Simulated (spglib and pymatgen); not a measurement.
Lu$_{8}$In$_{3}$Co in P6₃mc

Space group P6₃mc (No. 186); a = 10.1502 Å, b = 10.1502 Å, c = 6.8495 Å, α = 90.00°, β = 90.00°, γ = 120.00°

| atom | site | symmetry | x | y | z |
|---|---|---|---|---|---|
| Lu | 6c | .m. | 0.0668 | 0.5334 | 0.0231 |
| Lu | 6c | .m. | 0.3577 | 0.1789 | 0.2310 |
| Lu | 2b | 3m. | 0.3333 | 0.6667 | 0.4091 |
| Lu | 2a | 3m. | 0.0000 | 0.0000 | 0.0049 |
| In | 6c | .m. | 0.1635 | 0.3270 | 0.2691 |
| Co | 2b | 3m. | 0.6667 | 0.3333 | 0.2945 |

In the conventional cell, repeated periodically, the Lu atom at (0.3333, 0.6667, 0.4091) of the first cell is replaced by Sc; no atom relaxes.

**Question.** What space group results, and how do the sites split?

**Answer.** Trigonal, point group 3m (order 6, from 12), Pearson symbol hP24. Sites in one of the equivalent settings:

Space group P3m1 (No. 156); a = b = 10.1502 Å, c = 6.8495 Å, α = β = 90.00°, γ = 120.00°

```json
[
 {"atom": "Lu", "site": "3d", "symmetry": ".m.", "x": "0.0668", "y": "0.5334", "z": "0.0231"},
 {"atom": "Lu", "site": "3d", "symmetry": ".m.", "x": "0.5334", "y": "0.0668", "z": "0.5231"},
 {"atom": "Lu", "site": "3d", "symmetry": ".m.", "x": "0.3577", "y": "0.1789", "z": "0.2310"},
 {"atom": "Lu", "site": "3d", "symmetry": ".m.", "x": "0.1789", "y": "0.3577", "z": "0.7310"},
 {"atom": "Sc", "site": "1b", "symmetry": "3m.", "x": "0.3333", "y": "0.6667", "z": "0.4091"},
 {"atom": "Lu", "site": "1c", "symmetry": "3m.", "x": "0.6667", "y": "0.3333", "z": "0.9091"},
 {"atom": "Lu", "site": "1a", "symmetry": "3m.", "x": "0.0000", "y": "0.0000", "z": "0.0049"},
 {"atom": "Lu", "site": "1a", "symmetry": "3m.", "x": "0.0000", "y": "0.0000", "z": "0.5049"},
 {"atom": "In", "site": "3d", "symmetry": ".m.", "x": "0.1635", "y": "0.3270", "z": "0.2691"},
 {"atom": "In", "site": "3d", "symmetry": ".m.", "x": "0.3270", "y": "0.1635", "z": "0.7691"},
 {"atom": "Co", "site": "1b", "symmetry": "3m.", "x": "0.3333", "y": "0.6667", "z": "0.7945"},
 {"atom": "Co", "site": "1c", "symmetry": "3m.", "x": "0.6667", "y": "0.3333", "z": "0.2945"}
]
```

Structure: Materials Project mp-1190756, relaxed with DFT. Worked out with spglib and pymatgen to 0.01 Å.
